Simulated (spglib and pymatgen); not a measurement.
Sr2V3HO9: a form to analyse

Space group P2₁/m (No. 11); a = 7.7183 Å, b = 6.2302 Å, c = 8.8900 Å, α = 90.00°, β = 111.62°, γ = 90.00°

```tsv
atom	site	symmetry	x	y	z
Sr	2e	m	0.3267	0.2500	0.4088
Sr	2e	m	0.7355	0.2500	0.2486
V	2a	-1	0.0000	0.0000	0.0000
V	2e	m	0.0382	0.7500	0.3406
V	2e	m	0.4422	0.7500	0.1776
H	2e	m	0.2820	0.2500	0.0343
O	4f	1	0.0152	0.0100	0.7790
O	4f	1	0.4903	0.0259	0.6988
O	2e	m	0.1933	0.7500	0.0583
O	2e	m	0.2696	0.7500	0.4575
O	2e	m	0.1806	0.2500	0.0801
O	2e	m	0.0797	0.2500	0.5310
O	2e	m	0.5457	0.7500	0.0371
```

Problem. List the spots of the zero-order Laue zone for the beam along [011].

Solution. one of each Friedel pair, out to 0.59 1/Å (kinematic intensities, thin crystal, no double diffraction; above 0.5 % of the strongest):

```csv
hkl,g (1/Å),d (Å),I (%)
100,0.139,7.175,1.7
1 1 -1,0.218,4.593,1.7
1 -1 1,0.269,3.720,7.8
200,0.279,3.588,14
2 1 -1,0.305,3.275,100
2 -1 1,0.378,2.645,24
1 2 -2,0.395,2.530,6.4
300,0.418,2.392,15
3 1 -1,0.422,2.371,4.7
2 2 -2,0.435,2.297,3.7
3 -1 1,0.502,1.990,0.7
3 2 -2,0.512,1.954,2.3
2 -2 2,0.538,1.860,0.7
4 1 -1,0.549,1.821,1.0
400,0.557,1.794,37
1 3 -3,0.588,1.701,1.7
```

The structure is the DFT-relaxed one (GGA, GGA+U or r2SCAN) of Materials Project entry mp-1192478. Worked out with spglib and pymatgen to 0.01 Å.
